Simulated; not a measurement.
Input and output of a self-consistent single point for CrSe (P6_3mc, 4 atoms in the cell) (unnamed code).

Level of theory: revPBE, default PAW files made with PBE (plane waves; the unnamed code).

```
CELL_PARAMETERS angstrom
      4.14262     0.00000     0.00000
     -2.07131     3.58761     0.00000
      0.00000     0.00000     6.78465
ATOMIC_POSITIONS crystal
  Cr 0.66667 0.33333 0.00000
  Cr 0.33333 0.66667 0.50000
  Se 0.66667 0.33333 0.62520
  Se 0.33333 0.66667 0.12520
```
Moments meant for the start (each program seeds them in its own way; μB, in the order of the atoms Cr Cr Se Se): 3.0 3.0 0.0 0.0.

Reference input (self-consistent single point, DFT, revPBE, plane waves, default PAW files made with PBE): kpoints.mp_grid.grid = 9 9 5; hamiltonian.xc = revpbe; hamiltonian.pseudopotentials = {kind: paw} (the program's default PAW files); magnetization.spin_polarized = true; scf.occupations.method = cold; scf.occupations.width = 0.02 Ry. This run's input differs from it in these lines:

Input for the unnamed code:
```diff
@@ -19,3 +19,3 @@
 scf:
-  occupations: { method: cold, width: 0.02 Ry }
+  occupations: { method: cold, width: 0.0073 Ry }
 output:
```

Output, abridged:

```
SCF iter   1: F=—  HF=-17710.444108 eV  |F-HF|=—  |Δ(HF+E_count)|=         —  Δρ=7.71e-2 (↑7.71e-2 ↓4.55e-2)  dr2=2.21e0  dr2_m=3.21e0  M=8.000 μB ∫|m|=8.466 μB  β_m=0.30  ethr=3.10e-3  ⟨swp⟩=5.6  Hψ=9725  notcnv=0
Mixer restart at iter 1: flushing history
all-band conjugate gradients solve this SCF's bands
preconditioner: auto → Kerker (q_TF=auto, 2.502 Å⁻¹)
spin=Collinear: Kerker preconditioning applied to the charge; magnetization (m = ρ↑ − ρ↓) channel mixes plain (no charge-response kernel on spin).
   [... lines left out ...]
SCF iter  13: F=—  HF=-17709.674352 eV  |F-HF|=—  |Δ(HF+E_count)|=   5.03e-6  S|Δr|=    0.00e0  Δρ=1.17e-5 (↑1.17e-5 ↓8.39e-6)  dr2=7.62e-7  dr2_m=9.98e-9  M=8.000 μB ∫|m|=8.640 μB  β_m=0.84  ethr=3.85e-9  ⟨swp⟩=2.0  Hψ=4756  notcnv=0  defer=149
SCF iter  14: F=-17709.674354 eV  HF=-17709.674354 eV  |F-HF|=6.97e-8  |Δ(HF+E_count)|=   1.43e-6  S|Δr|=    0.00e0  Δρ=4.97e-6 (↑4.97e-6 ↓2.53e-6)  dr2=6.68e-8  dr2_m=3.61e-9  M=8.000 μB ∫|m|=8.640 μB  ethr=1.67e-10  ⟨swp⟩=6.3  Hψ=12443  notcnv=0
SCF 1 converged in 14 iterations: F = -17709.674354 eV  dr2 = 6.68e-8
Stability not checked (fill_not_monotonic)
Magnetization: 8.0000 μB (34.0000 up, 26.0000 down)
Absolute magnetization: 8.6156 μB (∫|ρ↑−ρ↓|, with the PAW one-centre terms)
Spin contamination: 0.1660 ħ² per cell (⟨S²⟩ above its minimum at these occupations)
Per-site moments (μB) at R_I (Å): [(3.516559312177204, 1.0469682590210334), (3.516559312177203, 1.0469682590210334), (-0.13005537049207255, 1.0469682590210334), (-0.1300553704920735, 1.0469682590210334)]
Free energy (F): -17709.674354 eV
Internal energy: -17709.672534 eV  (E = F + TS)
E sigma→0 (E₀):  -17709.673747 eV
   [... lines left out ...]
Fermi energy:    8.075647 eV
   [... lines left out ...]
  atom   4  Se    -0.00000000    -0.00000000     0.01950677
--- Stress (GPa, compression-positive) ---
        0.128941      -0.000000      -0.000000
       -0.000000       0.128941      -0.000000
       -0.000000      -0.000000      -0.078122
  P = ⅓ Tr σ = 0.0599 GPa (0.599 kbar)
  The stress holds the Pulay correction. Without it, at fixed plane waves, as pw.x and ABINIT print it: P = 0.0359 GPa
```

The run converged in 14 iterations. Against the reference run the free energy goes up by 1.2 meV/atom, the pressure moves little (0.03 to 0.06 GPa), the largest force hardly changes (0.016 to 0.020 eV/Å) and the size of the net moment stays at 2.00 μB/atom.

The starting cell was generated: these elements placed on a structure prototype, without a prior relaxation; it need not be a known phase or ordering of this composition. Its lattice was rescaled by a random factor within 2.5 % of one. The magnetic order is the one reached from the typed start; others were not searched systematically. The unnamed code's pressure includes its estimate of the finite-basis (Pulay) stress.
